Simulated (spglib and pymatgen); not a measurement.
Space group P6₃/mmc (No. 194); a = b = 6.1004 Å, c = 16.1107 Å, α = β = 90.00°, γ = 120.00°

```json
[
 {"atom": "Ba", "site": "2b", "symmetry": "-6m2", "x": "0.0000", "y": "0.0000", "z": "0.2500"},
 {"atom": "Ba", "site": "4f", "symmetry": "3m.", "x": "0.6667", "y": "0.3333", "z": "0.1271"},
 {"atom": "Sr", "site": "2a", "symmetry": "-3m.", "x": "0.0000", "y": "0.0000", "z": "0.0000"},
 {"atom": "Nb", "site": "4f", "symmetry": "3m.", "x": "0.3333", "y": "0.6667", "z": "0.1558"},
 {"atom": "O", "site": "6h", "symmetry": "mm2", "x": "0.0318", "y": "0.5159", "z": "0.2500"},
 {"atom": "O", "site": "12k", "symmetry": ".m.", "x": "0.1724", "y": "0.3447", "z": "0.1023"}
]
```

### Question
With the formal charges Ba +2, Sr +2, Nb +5, O -2, give the electrostatic site potentials and the Ewald energy per formula unit.

### Answer
Ewald energy -528.06 eV per Ba3SrNb2O9 (-50950 kJ/mol). Potentials: Ba (2b) -18.15 V, Ba (4f) -17.74 V, Sr (2a) -24.54 V, Nb (4f) -48.75 V, O (6h) 24.51 V, O (12k) 22.11 V (zero of potential: the cell average). This is the point-charge term alone, without repulsion, polarisation or covalency.

The structure is the DFT-relaxed one (GGA, GGA+U or r2SCAN) of Materials Project entry mp-540794. Analysis: spglib and pymatgen, 0.01 Å.
